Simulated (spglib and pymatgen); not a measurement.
Space group C2/m (No. 12); a = 13.7519 Å, b = 3.1627 Å, c = 9.6697 Å, α = γ = 90.00°, β = 133.90°

| atom | site | symmetry | x | y | z |
|---|---|---|---|---|---|
| Ba | 2b | 2/m | 0.0000 | 0.5000 | 0.0000 |
| Mn | 4i | m | 0.1626 | 0.0000 | 0.8160 |
| Mn | 4i | m | 0.3509 | 0.0000 | 0.5170 |
| O | 4i | m | 0.1980 | 0.0000 | 0.0514 |
| O | 4i | m | 0.1538 | 0.0000 | 0.3446 |
| O | 4i | m | 0.1574 | 0.0000 | 0.6152 |
| O | 4i | m | 0.4578 | 0.0000 | 0.2781 |

**Question.** Compute the powder pattern for Cu Kα radiation (λ = 1.54184 Å).

**Answer.** Simulated powder pattern, Cu Kα, λ = 1.54184 Å (kinematic, ideal powder, no thermal factors, no anomalous dispersion; the 30 strongest lines at most, above 1 %, up to 2θ = 90°):

| 2θ (°) | d (Å) | I/Imax (%) | hkl |
|---|---|---|---|
| 12.70 | 6.968 | 16 | (001) |
| 25.57 | 3.484 | 41 | (002) |
| 25.92 | 3.437 | 39 | (-4 0 2) |
| 28.44 | 3.139 | 63 | (201) |
| 28.68 | 3.113 | 96 | (-4 0 1) |
| 29.02 | 3.077 | 95 | (-2 0 3) |
| 29.25 | 3.053 | 62 | (-4 0 3) |
| 29.65 | 3.013 | 37 | (110) |
| 29.72 | 3.006 | 37 | (-1 1 1) |
| 34.98 | 2.565 | 100 | (-3 1 1) |
| 35.03 | 2.562 | 86 | (-1 1 2) |
| 39.45 | 2.284 | 70 | (310) |
| 39.94 | 2.257 | 66 | (-3 1 3) |
| 41.17 | 2.193 | 21 | (-6 0 2) |
| 41.34 | 2.184 | 26 | (-2 0 4) |
| 43.67 | 2.073 | 24 | (112) |
| 44.25 | 2.047 | 21 | (-5 1 3) |
| 47.46 | 1.916 | 46 | (311) |
| 48.37 | 1.882 | 54 | (-5 1 4) |
| 55.65 | 1.652 | 30 | (600) |
| 57.16 | 1.611 | 29 | (-6 0 6) |
| 58.35 | 1.581 | 36 | (020) |
| 58.38 | 1.581 | 44 | (-7 1 2) |
| 58.79 | 1.571 | 39 | (-3 1 5) |
| 66.30 | 1.410 | 16 | (-4 2 1) |
| 66.48 | 1.407 | 16 | (-2 2 3) |
| 67.55 | 1.387 | 36 | (114) |
| 68.72 | 1.366 | 27 | (-9 1 5) |
| 84.90 | 1.142 | 16 | (620) |
| 86.16 | 1.129 | 16 | (-6 2 6) |

Coordinates from mp-1182375 of the Materials Project (computed, not measured). (spglib and pymatgen; tolerance 0.01 Å.)
